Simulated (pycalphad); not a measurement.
An equivalent pycalphad script:

```python
from pycalphad import Database, equilibrium, calculate, variables as v
import numpy as np
db = Database('COST507.tdb')
comps = ['AL', 'SN', 'ZN', 'VA']
phases = ['BCT_A5', 'FCC_A1', 'HCP_ZN', 'LIQUID']
eq = equilibrium(db, comps, phases, {v.X('SN'): 0.0462, v.X('ZN'): 0.053, v.T: np.arange(1100, 349, -40), v.P: 101325, v.N: 1}, output=['HM', 'SM'])
```

Source of the numbers: pycalphad with the COST 507 light-alloy database (1999); pressure 1 atm. The data set is of 1999 and partly superseded. Amounts are mole fractions of atoms.

Results at three of the temperatures:

```
T = 860.00 K, P = 101325 Pa, N = 1 mol of atoms
G = -36577 J/mol, H = 21240 J/mol, S = 67.23 J/(mol K)  (SER reference)
chemical potentials (J/mol): Al -33737, Sn -65073, Zn -60017
phase             fraction      x(Al)      x(Sn)      x(Zn)
FCC_A1              0.5874     0.9717     0.0013     0.0270
LIQUID              0.4126     0.7999     0.1102     0.0899
```

```
T = 780.00 K, P = 101325 Pa, N = 1 mol of atoms
G = -31562 J/mol, H = 15029 J/mol, S = 59.73 J/(mol K)  (SER reference)
chemical potentials (J/mol): Al -29330, Sn -54299, Zn -49681
phase             fraction      x(Al)      x(Sn)      x(Zn)
FCC_A1              0.9021     0.9591     0.0010     0.0399
LIQUID              0.0979     0.3641     0.4624     0.1734
```

```
T = 460.00 K, P = 101325 Pa, N = 1 mol of atoms
G = -14931 J/mol, H = 4800 J/mol, S = 42.89 J/(mol K)  (SER reference)
chemical potentials (J/mol): Al -14126, Sn -24633, Zn -20143
phase             fraction      x(Al)      x(Sn)      x(Zn)
FCC_A1              0.9490     0.9489   1.58e-05     0.0510
BCT_A5              0.0467     0.0058     0.9884     0.0058
HCP_ZN              0.0043     0.0054   0.000396     0.9942
```

Changes of the phase set, refined by bisection:

| T (°C) | phases above | phases below |
|---|---|---|
| 617.3 | LIQUID | FCC_A1 + LIQUID |
| 200.6 | FCC_A1 + LIQUID | BCT_A5 + FCC_A1 + LIQUID |
| 198.2 | BCT_A5 + FCC_A1 + LIQUID | BCT_A5 + FCC_A1 |
| 194.3 | BCT_A5 + FCC_A1 | BCT_A5 + FCC_A1 + HCP_ZN |

FCC_A1 is fcc; HCP_ZN is hcp (Zn); BCT_A5 is bct (Sn).
